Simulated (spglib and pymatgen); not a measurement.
**CeMg(NiH)4 in Pmn2₁**

Space group Pmn2₁ (No. 31); a = 5.004 Å, b = 5.431 Å, c = 7.317 Å, α = β = γ = 90.00°

```
atom  site  symmetry       x       y       z
----  ----  --------  ------  ------  ------
Ce      2a       m..  0.0000  0.6982  0.4886
Mg      2a       m..  0.0000  0.1838  0.7107
Ni      2a       m..  0.0000  0.0109  0.0911
Ni      2a       m..  0.0000  0.5505  0.1127
Ni      4b         1  0.2540  0.2286  0.3656
H       2a       m..  0.0000  0.2808  0.9959
H       2a       m..  0.0000  0.0541  0.3130
H       4b         1  0.2571  0.4909  0.2434
```

Expand the sites to the full conventional cell.

20 atoms, in fractional coordinates:

```json
[
 {"atom": "Ce", "x": "0.0000", "y": "0.6982", "z": "0.4886"},
 {"atom": "Ce", "x": "0.5000", "y": "0.3018", "z": "0.9886"},
 {"atom": "Mg", "x": "0.0000", "y": "0.1838", "z": "0.7107"},
 {"atom": "Mg", "x": "0.5000", "y": "0.8162", "z": "0.2107"},
 {"atom": "Ni", "x": "0.0000", "y": "0.0109", "z": "0.0911"},
 {"atom": "Ni", "x": "0.5000", "y": "0.9891", "z": "0.5911"},
 {"atom": "Ni", "x": "0.0000", "y": "0.5505", "z": "0.1127"},
 {"atom": "Ni", "x": "0.5000", "y": "0.4495", "z": "0.6127"},
 {"atom": "Ni", "x": "0.2460", "y": "0.7714", "z": "0.8656"},
 {"atom": "Ni", "x": "0.2540", "y": "0.2286", "z": "0.3656"},
 {"atom": "Ni", "x": "0.7460", "y": "0.2286", "z": "0.3656"},
 {"atom": "Ni", "x": "0.7540", "y": "0.7714", "z": "0.8656"},
 {"atom": "H", "x": "0.0000", "y": "0.2808", "z": "0.9959"},
 {"atom": "H", "x": "0.5000", "y": "0.7192", "z": "0.4959"},
 {"atom": "H", "x": "0.0000", "y": "0.0541", "z": "0.3130"},
 {"atom": "H", "x": "0.5000", "y": "0.9459", "z": "0.8130"},
 {"atom": "H", "x": "0.2429", "y": "0.5091", "z": "0.7434"},
 {"atom": "H", "x": "0.2571", "y": "0.4909", "z": "0.2434"},
 {"atom": "H", "x": "0.7429", "y": "0.4909", "z": "0.2434"},
 {"atom": "H", "x": "0.7571", "y": "0.5091", "z": "0.7434"}
]
```

Structure: Materials Project mp-1213828, relaxed with DFT. Analysis: spglib and pymatgen, 0.01 Å.
